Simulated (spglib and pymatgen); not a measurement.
CsMn₂V₂ClO₇ in Pma2

Space group Pma2 (No. 28); a = 15.1932 Å, b = 5.6517 Å, c = 5.4100 Å, α = β = γ = 90.00°

| atom | site | symmetry | x | y | z |
|---|---|---|---|---|---|
| Cs | 2c | m.. | 0.2500 | 0.0362 | 0.8956 |
| Mn | 2b | ..2 | 0.5000 | 0.5000 | 0.9269 |
| Mn | 2a | ..2 | 0.0000 | 0.0000 | 0.3075 |
| V | 4d | 1 | 0.1363 | 0.5171 | 0.4000 |
| Cl | 2a | ..2 | 0.0000 | 0.0000 | 0.7878 |
| O | 2c | m.. | 0.2500 | 0.4255 | 0.3512 |
| O | 4d | 1 | 0.1126 | 0.5019 | 0.7082 |
| O | 4d | 1 | 0.6196 | 0.2001 | 0.2972 |
| O | 4d | 1 | 0.0687 | 0.3248 | 0.2304 |

Task: Expand the sites to the full conventional cell.

Result: 26 atoms, in fractional coordinates:

```
atom       x       y       z
----  ------  ------  ------
Cs    0.2500  0.0362  0.8956
Cs    0.7500  0.9638  0.8956
Mn    0.0000  0.5000  0.9269
Mn    0.5000  0.5000  0.9269
Mn    0.0000  0.0000  0.3075
Mn    0.5000  0.0000  0.3075
V     0.1363  0.5171  0.4000
V     0.3637  0.5171  0.4000
V     0.6363  0.4829  0.4000
V     0.8637  0.4829  0.4000
Cl    0.0000  0.0000  0.7878
Cl    0.5000  0.0000  0.7878
O     0.2500  0.4255  0.3512
O     0.7500  0.5745  0.3512
O     0.1126  0.5019  0.7082
O     0.3874  0.5019  0.7082
O     0.6126  0.4981  0.7082
O     0.8874  0.4981  0.7082
O     0.1196  0.7999  0.2972
O     0.3804  0.7999  0.2972
O     0.6196  0.2001  0.2972
O     0.8804  0.2001  0.2972
O     0.0687  0.3248  0.2304
O     0.4313  0.3248  0.2304
O     0.5687  0.6752  0.2304
O     0.9313  0.6752  0.2304
```

The structure is the DFT-relaxed one (GGA, GGA+U or r2SCAN) of Materials Project entry mp-561100. Analysis: spglib and pymatgen, 0.01 Å.
